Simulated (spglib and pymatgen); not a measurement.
The cell below is in an arbitrary setting: basis, origin, orientation and order of atoms are not standard.

```yaml
crystal:
  lattice:
    - [0.00000, 0.00000, 24.16147]
    - [0.00000, 2.88240, 16.10765]
    - [-2.49623, -1.44120, -8.05382]
  atoms:
    - { symbol: Mg, position: [0.36873, 0.92234, 0.26884] }
    - { symbol: Ni, position: [0.89646, 0.92234, 0.26884] }
    - { symbol: Ni, position: [0.81223, 0.42384, 0.77034] }
    - { symbol: Ni, position: [0.56233, 0.92234, 0.26884] }
    - { symbol: Ni, position: [0.64693, 0.42404, 0.77054] }
    - { symbol: Ni, position: [0.81223, 0.92234, 0.76734] }
    - { symbol: Ni, position: [0.31373, 0.42084, 0.26884] }
    - { symbol: Ni, position: [0.64693, 0.92234, 0.76714] }
    - { symbol: Ni, position: [0.72886, 0.92234, 0.26884] }
    - { symbol: Ni, position: [0.14863, 0.42064, 0.26884] }
    - { symbol: Pr, position: [0.08670, 0.92234, 0.26884] }
    - { symbol: Pr, position: [0.23433, 0.92234, 0.26884] }
```

**Question.** Find the space group, the conventional cell and the occupied Wyckoff positions.

**Answer.** Trigonal, point group 3m, Pearson symbol hR12; the primitive cell holds 12 atoms. Sites, in one of the equivalent choices of origin:

Space group R3m, hexagonal axes (No. 160); a = b = 4.9925 Å, c = 24.1615 Å, α = β = 90.00°, γ = 120.00°

```tsv
atom	site	symmetry	x	y	z
Pr	3a	3m	0.0000	0.0000	0.9955
Pr	3a	3m	0.0000	0.0000	0.1431
Mg	3a	3m	0.0000	0.0000	0.8611
Ni	9b	.m	0.5006	0.0011	0.0823
Ni	9b	.m	0.1672	0.3343	0.2504
Ni	3a	3m	0.0000	0.0000	0.5010
Ni	3a	3m	0.0000	0.0000	0.3334
Ni	3a	3m	0.0000	0.0000	0.6675
```

Coordinates from mp-1219964 of the Materials Project (computed, not measured). Analysis: spglib and pymatgen, 0.01 Å.
